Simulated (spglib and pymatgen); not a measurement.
```cif
data_F18Mg3Ni3
_chemical_formula_sum 'Mg3 Ni3 F18'
_space_group_name_H-M_alt 'R-3 :H'
_space_group_IT_number 148
_space_group_name_Hall '-R 3'
_cell_length_a 4.80295
_cell_length_b 4.80295
_cell_length_c 13.07124
_cell_angle_alpha 90.000
_cell_angle_beta 90.000
_cell_angle_gamma 120.000
loop_
_atom_site_label
_atom_site_type_symbol
_atom_site_symmetry_multiplicity
_atom_site_Wyckoff_symbol
_atom_site_fract_x
_atom_site_fract_y
_atom_site_fract_z
_atom_site_occupancy
Mg1 Mg 3 b 0.00000 0.00000 0.50000 1
Ni1 Ni 3 a 0.00000 0.00000 0.00000 1
F1 F 18 f 0.37253 0.02387 0.25450 1
```

Can this crystal be polar, piezoelectric or chiral, and how many independent tensor components has it?

Point group: -3
Centre of inversion: yes
Chiral (Sohncke) group: no
Spontaneous polarisation: forbidden
Dielectric tensor: 2 independent; non-zero ε11, ε22, ε33
Piezoelectric tensor: all zero
Elastic tensor: 7 independent; non-zero C11, C12, C13, C14, C15, C22, C23, C24, C25, C33, C44, C46, C55, C56, C66

(Cartesian frame: a along x, b in the xy plane; Voigt indices.)

Structure: Materials Project mp-1409292, relaxed with DFT. (spglib and pymatgen; tolerance 0.01 Å.)
